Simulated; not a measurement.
Input for the program: R-PBE0/def2-TZVPPD on C4H12O (a complex), monomers drawn apart or pushed together. Files ending in .json are basis or fitting sets from the Basis Set Exchange.

Input for the program:
```yaml
crystal:
  periodic: [false, false, false]
  atoms:
    - {symbol: C, position_ang: [-0.02375127, 0.08596840, 0.25668292]}
    - {symbol: H, position_ang: [0.55077400, 0.99697045, 0.42465602]}
    - {symbol: H, position_ang: [-0.02841226, -0.51652915, 1.16365932]}
    - {symbol: H, position_ang: [-1.04657232, 0.35039658, -0.01038878]}
    - {symbol: H, position_ang: [0.42698342, -0.47678037, -0.56030286]}
    - {symbol: C, position_ang: [1.26661130, 0.71946481, 4.58210962]}
    - {symbol: C, position_ang: [0.00624248, -0.09735864, 4.83257354]}
    - {symbol: C, position_ang: [-1.25946722, 0.66105664, 4.47967962]}
    - {symbol: O, position_ang: [-0.00069401, -1.29194247, 4.04005888]}
    - {symbol: H, position_ang: [1.27178702, 1.62338533, 5.19479021]}
    - {symbol: H, position_ang: [1.32725478, 1.00996799, 3.53186599]}
    - {symbol: H, position_ang: [2.16256746, 0.14491896, 4.83197130]}
    - {symbol: H, position_ang: [-0.03249826, -0.37511541, 5.89492797]}
    - {symbol: H, position_ang: [-2.13620624, 0.03483777, 4.64605618]}
    - {symbol: H, position_ang: [-1.24266060, 0.95719923, 3.42944964]}
    - {symbol: H, position_ang: [-1.35108823, 1.55857026, 5.09335114]}
    - {symbol: H, position_ang: [0.81239397, -1.77915962, 4.21131014]}
basis:
  gaussian:
    orbitals: def2-TZVPPD.json
hamiltonian:
  xc: {name: PBE0}
scf: {lower_state_search: off}
```

Output:

```
WARN dft: RAYON_NUM_THREADS=1 ignored (pool sized by the plan → 1); use --threads N
Functional definition: PBE0
these checks for a lower state are left out or cut short: stability, starts, cluster_reference, orbital_swaps, neighbouring_geometries, increment
integrals: 0.38 GiB planned
1588 factors; their error is unknown
mean field: 2.18 GiB planned
mean field evaluation 1: about -6372.1323 eV, gradient 8.1e1 eV
mean field evaluation 2: about -6365.6348 eV, gradient 9.6e1 eV
mean field evaluation 4: about -6386.1127 eV, gradient 4.6e0 eV
mean field evaluation 8: about -6386.1548 eV, gradient 5.5e-2 eV
mean field evaluation 16: about -6386.1230 eV, gradient 4.0e-5 eV
mean field -6386.12304673 eV, -234.6856932976 hartree, gradient 2.5e-6 eV, S^2 0.000000; 0 other end points of the search recorded, 0 dependent functions left out
reference -6386.12309132 eV, -234.6856949364 hartree; 22, 22 occupied and 370, 370 virtual orbitals, 1588 factors
Total energy: -6386.12309132 eV, -234.6856949364 hartree
Checks for a lower state left out: stability, starts, cluster_reference, orbital_swaps, neighbouring_geometries, increment
```

The run converged.

Cost: around 11 core-seconds (rough).
